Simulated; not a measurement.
# Hybrid functionals on random alloy of the monoclinic HfO2-TiO2 line, x = 0.3125 (96 atoms), part 2 of 3

Wanted: a ladder of functionals for random alloy of the monoclinic HfO2-TiO2 line, x = 0.3125 (96 atoms) at one geometry.

Kohn-Sham DFT, PBE, PAW (set soft_2), plane waves.

The cell: 22 Hf, 64 O and 10 Ti. The host structure and its lattice constant were typed by rule, without a check against the phase diagram. Sampling is at Γ alone, for a cell whose shortest periodic width is 10 Å. No spin–orbit coupling is included.

So far. Step 2 (Plane-wave single point): The r.m.s. force component of 0.73 eV/Å and the pressure of 4.2 GPa set the scale for the differences below.

## (3) Functional HSE06

HSE06 mixes in a quarter of exact exchange at short range, which counters self-interaction, at a higher cost.

This step: Kohn-Sham DFT, HSE06, PAW (set soft_2), plane waves.

input.yaml

```yaml
crystal:
  lattice:
    - [10.11912, 0.0, 0.0]
    - [0.0, 10.21755, 0.0]
    - [-1.74665, 0.0, 10.32681]
  atoms:
    [... the 96 atom lines of step 2 ...]
kpoints:
  mp_grid: { grid: [1, 1, 1] }
hamiltonian:
  xc: hse06
scf:
  occupations: { method: fermi_dirac, width: 0.025 }
output:
  forces: true
  stress: true
  populations: true
  dos:
    method: { smearing: { sigma: 0.08 } }
    de: 0.1
    projected: { site_lists: { Hf: [Hf], O: [O], Ti: [Ti] } }
  eigenvalues: true
```

Command:

```bash
dft run input.yaml --threads 4 --pin off --max-ram 8192MiB --backend cpu --events-out ev --progress --plain --runs-dir out
```

Numbers of over 12 decimals in the logs are rounded to 6 here.

The log of the run:

```text
Warning: output.stress: scf.convergence.dr2_threshold = 1e-7 eV (the SCF's general default) is looser than the 1.6e-9 eV advised for a printed stress (1e-10 eV for each atom of the cell: 96, of which 16 are counted). What an SCF threshold leaves in a stress goes as its square root, and in the free energy as the threshold itself, and one threshold admits the most on a small cell: [...]
Warning: output.stress: scf.exx.energy_threshold = 1e-6 eV is looser than the 1.6e-7 eV advised for a stress under a hybrid functional (1e-8 eV for each atom of the cell: 96, of which 16 are counted). Every SCF of the exchange loop can meet its threshold on dr2 while the loop round them stops early: [...]
exact exchange: scf.exx.singularity resolves to wigner_seitz, which cuts the screened interaction at the faces of the exchange supercell's Wigner-Seitz cell, so that each pair interacts once, at the shortest of its separations (the periodic images that this leaves out come, [...]
[...]
Crystal: 96 atoms, lattice volume = 1067.716 Å³
Basis set: ecut = 420 eV, 20835 PW (Γ), exchange–correlation on 144×144×144 points (8 copies of the dense FFT grid, shifted against one another)
Bands: 646, of which v1, the nominal top of the filled ones, is band 538 counted from 1 (537 counted from 0)
Symmetry: 1 space group operations
[...]
k-points: 1
[...]
SCF iter   1: F=—  HF=-407335.858145 eV  |F-HF|=—  |Δ(HF+E_count)|=         —  Δρ=5.03e-3  dr2=3.49e-1  ethr=1.77e-3  ⟨swp⟩=6.0  Hψ=2553  notcnv=0
[...]
iter 6 solved again at ethr=2.86e-8 eV; its pass at ethr=3.14e-7 eV (dr2=3.07e-4 eV) is discarded
SCF iter   6: F=-407335.842189 eV  HF=-407335.842179 eV  |F-HF|=1.00e-5  |Δ(HF+E_count)|=   6.60e-5  Δρ=2.35e-4  dr2=3.09e-4  ethr=2.86e-8  ⟨swp⟩=3.0  Hψ=2565  notcnv=0  defer=2
SCF 1 stopped early in 6 iterations: F = -407335.842189 eV  dr2 = 3.09e-4
[...]
Exchange kernel: α = 0.2500, screened, ω = 0.2079 Å⁻¹, Wigner–Seitz truncation, v(0) = 917.3801 eV·Å³, q-mesh 1×1×1, nearest image of the exchange supercell L = 10.12 Å, pair-density grid 48×50×50, without the augmentation charges, whose exchange is taken in its separable form (sized by the pseudopotential files, [...]
Frozen-core exchange: fock
SCF iter   1: F=—  HF=-407333.999077 eV  |F-HF|=—  |Δ(HF+E_count)|=         —  Δρ=2.67e-2  dr2=1.21e1  ethr=2.87e-7  ⟨swp⟩=7.0  Hψ=3504  notcnv=0
[...]
SCF iter   8: F=—  HF=-407330.943862 eV  |F-HF|=—  |Δ(HF+E_count)|=   1.02e-3  Δρ=2.00e-4  dr2=3.06e-4  ethr=2.87e-7  ⟨swp⟩=3.0  Hψ=1374  notcnv=0
SCF iter   9: F=-407330.943733 eV  HF=-407330.943835 eV  |F-HF|=1.02e-4  |Δ(HF+E_count)|=   2.70e-5  Δρ=1.06e-4  dr2=2.03e-4  ethr=2.10e-8  ⟨swp⟩=3.0  Hψ=1493  notcnv=0
SCF 2 stopped early in 9 iterations: F = -407330.943733 eV  dr2 = 2.03e-4
  Residual-converged pass: ⟨swp⟩=4.0  Hψ=2143  notcnv=0  max |occ|·‖R‖ = 3.4e-6 eV (tolerance 6.7e-6 eV)  dr2=2.04e-4  dr2_onsite=1.03e-5  max |Δocc| = 0.0e0
[...]
hybrid outer 1: dexx = +6.979e-1 eV, tail = 1.19e-2 eV
[...]
Frozen-core exchange: fock
SCF iter   1: F=—  HF=-407330.915517 eV  |F-HF|=—  |Δ(HF+E_count)|=         —  Δρ=1.65e-4  dr2=3.46e-4  ethr=5.53e-6  ⟨swp⟩=10.0  Hψ=1321  notcnv=0
[...]
SCF iter   8: F=—  HF=-407330.915596 eV  |F-HF|=—  |Δ(HF+E_count)|=   1.46e-7  Δρ=1.42e-6  dr2=2.43e-8  ethr=1.47e-11  ⟨swp⟩=4.0  Hψ=1476  notcnv=0
SCF iter   9: F=-407330.915596 eV  HF=-407330.915596 eV  |F-HF|=3.49e-9  |Δ(HF+E_count)|=  1.75e-10  Δρ=6.82e-7  dr2=8.24e-9  ethr=1.35e-11 (applied; sched 1.00e-12)  ⟨swp⟩=2.0  Hψ=1184  notcnv=0
SCF 3 converged in 9 iterations: F = -407330.915596 eV  dr2 = 8.24e-9
[...]
hybrid outer 2: dexx = +6.690e-5 eV, tail = 1.42e-6 eV, Δε = 9.72e-3 eV (about 2.35e-4 eV left of the loop's levels), ΔF = 2.59e-2 eV/Å (tail 4.42e-3)
[...]
Frozen-core exchange: fock
SCF iter   1: F=—  HF=-407330.915590 eV  |F-HF|=—  |Δ(HF+E_count)|=         —  Δρ=3.57e-6  dr2=1.33e-7  ethr=6.60e-10  ⟨swp⟩=20.0  Hψ=1694  notcnv=0
[...]
SCF iter   4: F=-407330.915590 eV  HF=-407330.915590 eV  |F-HF|=1.16e-10  |Δ(HF+E_count)|=   1.69e-9  Δρ=3.34e-7  dr2=6.11e-9  ethr=1.35e-11 (applied; sched 1.00e-12)  ⟨swp⟩=2.0  Hψ=1184  notcnv=0
SCF 4 converged in 4 iterations: F = -407330.915590 eV  dr2 = 6.11e-9
[...]
hybrid SCF converged: 3 outer / 22 inner (+6 warm-up), last move |dexx| = 3.35e-8 eV, tail = 1.49e-8 eV
Stability not checked: this state was not tested for a lower state beside it, because the functional holds exact exchange (a hybrid, or Hartree-Fock), whose exchange loop this test does not read (fock_operator; see scf.lower_state_search)
Free energy (F): -407330.915590 eV
Frozen-core exchange: fock
[...]
Internal energy: -407330.915590 eV  (E = F + TS)
E sigma→0 (E₀):  -407330.915590 eV
Fermi energy:    13.608698 eV
[...]
Σ components = -407330.915590   (vs F -407330.915590, Δ=5.82e-11)
--- Forces (eV/Å), atoms counted from 1 ---
  atom   1  Hf    -0.20599264     0.60351034     0.65911676
  atom   2  Hf     0.43303710    -0.65144120     0.55891487
  atom   3  Hf    -1.38426317    -0.09120333    -0.40974307
  atom   4  Hf     1.04161324    -0.80486594     1.29403248
[...]
atom  96  O      0.87976291     0.73928420    -0.64713448
  max |Σ_I F_I| component: 6.41e-5 eV/Å
--- Stress (GPa, compression-positive) ---
       -2.417930       0.162111       0.368098
        0.162111      -2.643520       0.183153
        0.368098       0.183153      -1.991923
  P = ⅓ Tr σ = -2.3511 GPa (-23.511 kbar)
--- Band table (eV) ---
[...]
--- Löwdin populations: 96 sites ---
  site symbol       q [e]
     0     Hf     24.4837
     1     Hf     24.4746
     2     Hf     24.4819
[...]
95      O      6.7420
  spilling = 0.003128 (of n_electrons = 1076.000000)
```

Wall time 9 min (4 threads of AMD EPYC 7B13 (Zen 3), shared host); peak memory 5.1 GiB; 34 min of CPU time.

The program notes that the exchange threshold is loose for the stress and the SCF threshold is loose for the stress.

Forces differ from the reference by 109 meV/Å r.m.s., 15 % of their size; the pressure by -6.6 GPa and the gap by +1.5 eV. It took 9 min and 28 cycles; the reference's time can't be set against it, since the two runs asked for unlike analyses.

The run gave:

```
free energy                                      : -407330.9156 eV
free energy per atom                             : -4243.0304 eV/atom
SCF cycles                                       : 28
pressure                                         : -2.351 GPa
r.m.s. force component                           : 0.7821 eV/Å
longest force                                    : 2.741 eV/Å
Fermi energy                                     : 13.61 eV
gap (highest filled to lowest empty level) : 3.66 eV
spilling of the projection                       : 0.003128
```

Length of the force by element and coordination:

| element | coordination | atoms | mean length of the force (eV/Å) | spread | least | most |
| --- | --- | --- | --- | --- | --- | --- |
| Hf | all | 22 | 1.12 | 0.395 | 0.324 | 1.85 |
| O | all | 64 | 1.29 | 0.668 | 0.131 | 2.74 |
| O | 3 | 32 | 1.56 | 0.743 | 0.262 | 2.74 |
| O | 4 | 32 | 1.01 | 0.432 | 0.131 | 1.79 |
| Ti | all | 10 | 0.988 | 0.314 | 0.320 | 1.50 |

Löwdin charges by element and coordination (they lack the spilled electrons, 0.035 e an atom on average):

| element | coordination | atoms | mean charge (e) | spread | least | most |
| --- | --- | --- | --- | --- | --- | --- |
| Hf | all | 22 | 1.53 | 0.0088 | 1.51 | 1.55 |
| O | all | 64 | -0.724 | 0.0271 | -0.777 | -0.68 |
| O | 3 | 32 | -0.700 | 0.0088 | -0.715 | -0.68 |
| O | 4 | 32 | -0.749 | 0.0135 | -0.777 | -0.726 |
| Ti | all | 10 | 1.61 | 0.0044 | 1.61 | 1.62 |

States in the cell by windows of 1 eV, zero at the Fermi level; the larger projections on atomic orbitals stand beside the total:

```
from (eV)  to (eV)  total   O p  Hf d  Ti d   Hf f
      -18      -15    0.0   0.0   0.0   0.0    0.0
      -15      -14  308.0   0.9   0.2   0.0  306.2
      -14       -9    0.0   0.0   0.0   0.0    0.0
       -9       -8    0.1   0.0   0.0   0.0    0.0
       -8       -7   21.8  15.6   3.8   0.7    0.0
       -7       -6   78.8  57.4  12.9   4.7    0.1
       -6       -5   59.0  45.6   6.3   3.8    0.1
       -5       -4   74.0  61.7   5.4   3.6    0.2
       -4       -3   78.8  68.4   4.4   3.4    0.2
       -3       -2   68.2  63.0   1.9   1.7    0.2
       -2       -1    3.3   3.3   0.0   0.0    0.0
       -1        1    0.0   0.0   0.0   0.0    0.0
        1        2    7.6   0.6   0.2   6.7    0.0
        2        3   43.8   4.7   1.3  36.4    0.0
        3        4   33.1   5.5   2.3  23.0    0.0
        4        5   26.4   4.7  10.2   9.7    0.0
```

The curve was stored every 0.100 eV, coarse against its broadening of 0.08 eV, so these counts are rough.

Between -26 and -18 eV lie 128 more states.

The stored curve holds about 820 of the 1076 electrons; the rest, give or take the few that broadening carries across the Fermi level, lie in deeper levels below its range.

The levels nearest the highest filled one (over half full), pooled over k-points and spins:

```
level less the highest filled one (eV)  occupation
                                -0.479           2
                                -0.449           2
                                -0.422           2
                                -0.198           2
                                -0.153           2
                                     0           2
                                  3.66           0
                                  3.72           0
                                  3.80           0
                                  3.85           0
                                  3.87           0
                                  3.93           0
```

## (4) Functional r2SCAN (500 eV)

The meta-GGA r2SCAN uses the kinetic energy density as well as the density and its gradient. Besides, the cutoff goes from 420 to 500 eV.

This step: Kohn-Sham DFT, r2SCAN, PAW (set soft_2), plane waves.

Edit input.yaml of step 3 so:

```diff
@@ -10,3 +10,3 @@
 hamiltonian:
-  xc: hse06
+  xc: r2scan
 scf:
```

The log of the run:

```text
[...]
Crystal: 96 atoms, lattice volume = 1067.716 Å³
Basis set: ecut = 500 eV, 27117 PW (Γ), exchange–correlation on 300×300×320 points (64 copies of the dense FFT grid, shifted against one another)
Bands: 646, of which v1, the nominal top of the filled ones, is band 538 counted from 1 (537 counted from 0)
Symmetry: 1 space group operations
[...]
k-points: 1
[...]
SCF iter   1: F=—  HF=-407735.657821 eV  |F-HF|=—  |Δ(HF+E_count)|=         —  Δρ=1.97e-2  dr2=5.75e0  dr2_τ=6.45e0  ethr=1.77e-3  ⟨swp⟩=6.0  Hψ=2017  notcnv=0  defer=75
[...]
SCF iter  11: F=—  HF=-407736.697377 eV  |F-HF|=—  |Δ(HF+E_count)|=   3.45e-8  Δρ=4.33e-6  dr2=2.16e-7  dr2_τ=2.51e-8  ethr=9.29e-12  ⟨swp⟩=10.0  Hψ=2993  notcnv=0
SCF iter  12: F=-407736.697377 eV  HF=-407736.697377 eV  |F-HF|=4.31e-9  |Δ(HF+E_count)|=   2.26e-8  Δρ=1.38e-6  dr2=2.04e-8  dr2_τ=2.61e-9  ethr=9.29e-12  ⟨swp⟩=3.0  Hψ=1726  notcnv=0
SCF 1 converged in 12 iterations: F = -407736.697377 eV  dr2 = 2.04e-8
[...]
SCF converged after 12 iterations
Free energy (F): -407736.697377 eV
[...]
Internal energy: -407736.697377 eV  (E = F + TS)
E sigma→0 (E₀):  -407736.697377 eV
Fermi energy:    13.684378 eV
[...]
Σ components = -407736.697377   (vs F -407736.697377, Δ=0.00e0)
--- Forces (eV/Å), atoms counted from 1 ---
  atom   1  Hf    -0.15853911     0.58522689     0.70325306
  atom   2  Hf     0.35997232    -0.62605200     0.47421464
  atom   3  Hf    -1.43652448    -0.08013055    -0.43129487
  atom   4  Hf     1.09001562    -0.80560239     1.36214134
[...]
atom  96  O      0.71903778     0.66910622    -0.60643128
  max |Σ_I F_I| component: 5.03e-5 eV/Å
--- Stress (GPa, compression-positive) ---
       -1.559710       0.139416       0.553275
        0.139417      -1.733118       0.181089
        0.553276       0.181089      -0.863534
  P = ⅓ Tr σ = -1.3855 GPa (-13.855 kbar)
--- Band table (eV) ---
[...]
--- Löwdin populations: 96 sites ---
  site symbol       q [e]
     0     Hf     24.5310
     1     Hf     24.5231
     2     Hf     24.5305
[...]
95      O      6.7181
  spilling = 0.002830 (of n_electrons = 1076.000000)
```

Wall time 52 s (4 threads); peak memory 3.7 GiB.

Forces differ from the reference by 37 meV/Å r.m.s., 5.1 % of their size; the pressure by -5.6 GPa and the gap by +0.32 eV. It took 52 s and 12 cycles; the reference's time can't be set against it, since the two runs asked for unlike analyses.

## (5) Functional LDA

LDA has no gradient correction and tends to overbind.

This step: Kohn-Sham DFT, LDA, PAW (set soft_2), plane waves.

Edit input.yaml of step 4 so:

```diff
@@ -10,3 +10,3 @@
 hamiltonian:
-  xc: r2scan
+  xc: lda
 scf:
```

The log of the run:

```text
[...]
Crystal: 96 atoms, lattice volume = 1067.716 Å³
Basis set: ecut = 420 eV, 20835 PW (Γ)
Bands: 646, of which v1, the nominal top of the filled ones, is band 538 counted from 1 (537 counted from 0)
Symmetry: 1 space group operations
[...]
k-points: 1
[...]
SCF iter   1: F=—  HF=-400694.723504 eV  |F-HF|=—  |Δ(HF+E_count)|=         —  Δρ=2.30e-2  dr2=5.39e0  ethr=1.77e-3  ⟨swp⟩=5.0  Hψ=1934  notcnv=0  defer=71
[...]
SCF iter  12: F=—  HF=-400693.495516 eV  |F-HF|=—  |Δ(HF+E_count)|=   5.37e-8  Δρ=3.04e-6  dr2=1.15e-7  ethr=5.30e-11  ⟨swp⟩=2.0  Hψ=1064  notcnv=0  defer=96
SCF iter  13: F=-400693.495516 eV  HF=-400693.495516 eV  |F-HF|=2.00e-8  |Δ(HF+E_count)|=   3.26e-9  Δρ=1.77e-6  dr2=3.78e-8  ethr=9.29e-12  ⟨swp⟩=11.0  Hψ=2658  notcnv=0
SCF 1 converged in 13 iterations: F = -400693.495516 eV  dr2 = 3.78e-8
[...]
SCF converged after 13 iterations
Free energy (F): -400693.495516 eV
[...]
Internal energy: -400693.495516 eV  (E = F + TS)
E sigma→0 (E₀):  -400693.495516 eV
Fermi energy:    13.460975 eV
[...]
Σ components = -400693.495516   (vs F -400693.495516, Δ=0.00e0)
--- Forces (eV/Å), atoms counted from 1 ---
  atom   1  Hf    -0.11844146     0.62811842     0.63293961
  atom   2  Hf     0.29085791    -0.48126966     0.46911916
  atom   3  Hf    -1.35396518    -0.15809996    -0.36093847
  atom   4  Hf     1.03971025    -0.84705175     1.24730937
[...]
atom  96  O      0.74385756     0.60980090    -0.54792123
  max |Σ_I F_I| component: 2.96e-5 eV/Å
--- Stress (GPa, compression-positive) ---
       -9.682791       0.116564      -0.223121
        0.116564      -9.906330       0.176795
       -0.223121       0.176795      -8.974041
  P = ⅓ Tr σ = -9.5211 GPa (-95.211 kbar)
--- Band table (eV) ---
[...]
--- Löwdin populations: 96 sites ---
  site symbol       q [e]
     0     Hf     24.6843
     1     Hf     24.6759
     2     Hf     24.6833
[...]
95      O      6.6441
  spilling = 0.002810 (of n_electrons = 1076.000000)
```

Run time: 30 s. Hardware: 4 threads; peak memory 1.9 GiB; 1.9 min of CPU time.

Forces differ from the reference by 94 meV/Å r.m.s., 13 % of their size; the pressure by -14 GPa and the gap by -0.071 eV.

## (6) Functional PBEsol

PBEsol restores the gradient expansion of exchange for slowly varying densities and usually gives shorter bonds in solids than PBE.

This step: Kohn-Sham DFT, PBEsol, PAW (set soft_2), plane waves.

Edit input.yaml of step 5 so:

```diff
@@ -10,3 +10,3 @@
 hamiltonian:
-  xc: lda
+  xc: pbesol
 scf:
```

The log of the run:

```text
[...]
Crystal: 96 atoms, lattice volume = 1067.716 Å³
Basis set: ecut = 420 eV, 20835 PW (Γ), exchange–correlation on 144×144×144 points (8 copies of the dense FFT grid, shifted against one another)
Bands: 646, of which v1, the nominal top of the filled ones, is band 538 counted from 1 (537 counted from 0)
Symmetry: 1 space group operations
[...]
k-points: 1
[...]
SCF iter   1: F=—  HF=-403948.020092 eV  |F-HF|=—  |Δ(HF+E_count)|=         —  Δρ=2.02e-2  dr2=3.79e0  ethr=1.77e-3  ⟨swp⟩=5.0  Hψ=1976  notcnv=0  defer=72
[...]
SCF iter  11: F=—  HF=-403947.141932 eV  |F-HF|=—  |Δ(HF+E_count)|=   7.51e-8  Δρ=7.59e-6  dr2=7.19e-7  ethr=1.78e-10  ⟨swp⟩=2.0  Hψ=1065  notcnv=0  defer=96
SCF iter  12: F=-403947.141932 eV  HF=-403947.141932 eV  |F-HF|=1.49e-8  |Δ(HF+E_count)|=   3.02e-8  Δρ=2.76e-6  dr2=9.76e-8  ethr=9.29e-12  ⟨swp⟩=9.0  Hψ=2931  notcnv=0
SCF 1 converged in 12 iterations: F = -403947.141932 eV  dr2 = 9.76e-8
[...]
SCF converged after 12 iterations
Free energy (F): -403947.141932 eV
[...]
Internal energy: -403947.141932 eV  (E = F + TS)
E sigma→0 (E₀):  -403947.141932 eV
Fermi energy:    13.736334 eV
[...]
Σ components = -403947.141932   (vs F -403947.141932, Δ=0.00e0)
--- Forces (eV/Å), atoms counted from 1 ---
  atom   1  Hf    -0.09396390     0.60157651     0.67926347
  atom   2  Hf     0.26535809    -0.54120817     0.44868974
  atom   3  Hf    -1.43895494    -0.11266858    -0.40746834
  atom   4  Hf     1.10109018    -0.81557138     1.30119744
[...]
atom  96  O      0.69992609     0.62974192    -0.56150152
  max |Σ_I F_I| component: 2.31e-5 eV/Å
--- Stress (GPa, compression-positive) ---
       -3.443217       0.115593       0.184015
        0.115593      -3.507325       0.174068
        0.184015       0.174068      -2.808815
  P = ⅓ Tr σ = -3.2531 GPa (-32.531 kbar)
--- Band table (eV) ---
[...]
--- Löwdin populations: 96 sites ---
  site symbol       q [e]
     0     Hf     24.6596
     1     Hf     24.6512
     2     Hf     24.6587
[...]
95      O      6.6557
  spilling = 0.002827 (of n_electrons = 1076.000000)
```

The job ended after 30 s (4 threads; peak memory 2.1 GiB; 1.9 min of CPU time).

Forces differ from the reference by 50 meV/Å r.m.s., 6.8 % of their size; the pressure by -7.5 GPa and the gap by -0.022 eV.

## (7) A changed input

The input is spoilt on purpose; the run shows how that looks.

This step: Kohn-Sham DFT, PBE, PAW (set soft_2), plane waves.

input.yaml, the sections that differ from step 6:

```yaml
hamiltonian:
  xc: pbe
scf:
  max_iter: 75
output:
  forces: true
# crystal, kpoints: as in step 6
```

The log of the run:

```text
Error: YAML parse error: `scf.occupations.method` is required: fixed only where the cell keeps a band gap throughout the run, explicit beside scf.occupations.values (under evaluate: without them), else a smearing such as fermi_dirac (scf.occupations.width is optional; its entry in the input reference gives the default)
```

It took 0.03 s on 4 threads; peak memory 0.028 GiB.

The run ended with an error.

The program's message: “Error: YAML parse error: `scf.occupations.method` is required: fixed only where the cell keeps a band gap throughout the run, explicit beside scf.occupations.values (under evaluate: without them), els …”

The fault in the input: no occupation method (scf.occupations.method removed and scf.occupations.width removed). The fix is to set scf.occupations.method back to "fermi_dirac" and set scf.occupations.width back to 0.025.

## (8) What each setting buys

Each row is set against the plane-wave reference (Kohn-Sham DFT, PBE, PAW (set soft_2), plane waves; r.m.s. force component 0.732 eV/Å). Times are for 4 threads of AMD EPYC 7B13 (Zen 3), shared host. The reference's time includes grids, which some other runs skip.

```
                       run  Δ force, r.m.s. (meV/Å)  share of r.m.s. force (%)  Δ pressure (GPa)  Δ gap (eV)  cycles   time  host memory (GiB)
                 reference                        -                          -                 -           -      12   34 s                2.0
          functional HSE06                      109                       14.9             -6.56        1.48      28  9 min                5.1
functional r2SCAN (500 eV)                     37.3                       5.09             -5.59       0.315      12   52 s                3.7
            functional LDA                     93.6                       12.8             -13.7     -0.0715      13   30 s                1.9
         functional PBEsol                     50.0                       6.82             -7.46     -0.0217      12   30 s                2.1
```

(Part 2 of 3 ends here.)

[Logs are printed without paths, hosts, clocks, repeated set-up lines and the standing remarks that a program may print on its own settings, such as how far it seeks lower states.]

[Hosts, paths, dates, database ids (printed as entryN), source tags and the programs' standing remarks are cut or masked in the printed files.]
